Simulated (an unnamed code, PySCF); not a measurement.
Constitutional and geometric isomers with formula H5BSi2. All species are isolated molecules in the gas phase. One relaxed conformer stands for each flexible species; it need not be the lowest. Strings in code marks are SMILES.

Quantity: electronic energy of isomers of H5BSi2 relative to `B[SiH]=[SiH2]`, in kcal/mol. The restricted reference of `B[SiH]=[SiH2]` and `[SiH2]=B[SiH3]` is unstable towards unrestricted orbitals.

Level 1: frozen-core CCSD(T)/cc-pVQZ // PBE-D3(BJ)/def2-TZVP (unnamed code)
Level 2: PBE-D3(BJ)/def2-TZVP (PySCF)
Level 3: M06-2X/6-31G* // PBE-D3(BJ)/def2-TZVP (PySCF)
Level 4: HF/3-21G // PBE-D3(BJ)/def2-TZVP (PySCF)

```csv
species,level 2,level 3,level 4
`[SiH2]=B[SiH3]`,23.4,22.8,23.4
```

**Question.** What does level 1 give for each?

**Answer.** 
- `[SiH2]=B[SiH3]`: 19.9
